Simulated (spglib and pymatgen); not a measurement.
This cell was written in a non-standard basis with a shifted origin.

```xyz
4
Lattice="0.8869 1.2829 -5.2158 -7.6688 -8.5517 2.2747 -12.8662 -1.7251 -2.6122" Properties=species:S:1:pos:R:3 pbc="T T T"
Cs   -13.6014    -7.4721    -4.2695
Cs    -5.8514    -5.3050    -0.5916
Cs    -1.7319    -0.6167    -3.4061
Cs   -10.0522    -3.6087    -3.7298
```

### Question
What is the symmetry of this crystal? Give space group, standard cell and sites.

### Answer
Orthorhombic, point group mmm, Pearson symbol oP4; the primitive cell holds 4 atoms. Sites, in one of the equivalent choices of origin:

Space group Pnma (No. 62); a = 10.3672 Å, b = 8.2377 Å, c = 5.4440 Å, α = β = γ = 90.00°

```tsv
atom	site	symmetry	x	y	z
Cs	4c	.m.	0.3681	0.2500	0.3392
```

Structure: Materials Project mp-1007976, relaxed with DFT. (spglib and pymatgen; tolerance 0.01 Å.)
